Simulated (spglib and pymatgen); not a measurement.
Given:

```cif
data_Cr6Ru2
_chemical_formula_sum 'Cr6 Ru2'
_space_group_name_H-M_alt 'P 1'
_space_group_IT_number 1
_cell_length_a 4.63263
_cell_length_b 4.63263
_cell_length_c 4.63263
_cell_angle_alpha 90.000
_cell_angle_beta 90.000
_cell_angle_gamma 90.000
loop_
_space_group_symop_operation_xyz
  'x, y, z'
loop_
_atom_site_label
_atom_site_type_symbol
_atom_site_fract_x
_atom_site_fract_y
_atom_site_fract_z
_atom_site_occupancy
Cr1 Cr 0.25000 0.00000 0.50000 1
Cr2 Cr 0.75000 0.00000 0.50000 1
Cr3 Cr 0.50000 0.75000 0.00000 1
Cr4 Cr 0.50000 0.25000 0.00000 1
Cr5 Cr 0.00000 0.50000 0.75000 1
Cr6 Cr 0.00000 0.50000 0.25000 1
Ru1 Ru 0.00000 0.00000 0.00000 1
Ru2 Ru 0.50000 0.50000 0.50000 1
```

### Question
What is the symmetry of this crystal? Give space group, standard cell and sites.

### Answer
Cubic, point group m-3m, Pearson symbol cP8, A15 (Cr3Si type) structure; the primitive cell holds 8 atoms. Sites, in one of the equivalent choices of origin:

Space group Pm-3n (No. 223); a = 4.6326 Å, b = 4.6326 Å, c = 4.6326 Å, α = 90.00°, β = 90.00°, γ = 90.00°

```csv
atom,site,symmetry,x,y,z
Cr,6c,-4m.2,0.0000,0.5000,0.2500
Ru,2a,m-3.,0.0000,0.0000,0.0000
```

The structure is the DFT-relaxed one (GGA, GGA+U or r2SCAN) of Materials Project entry mp-1272. By spglib and pymatgen, symprec 0.01 Å.
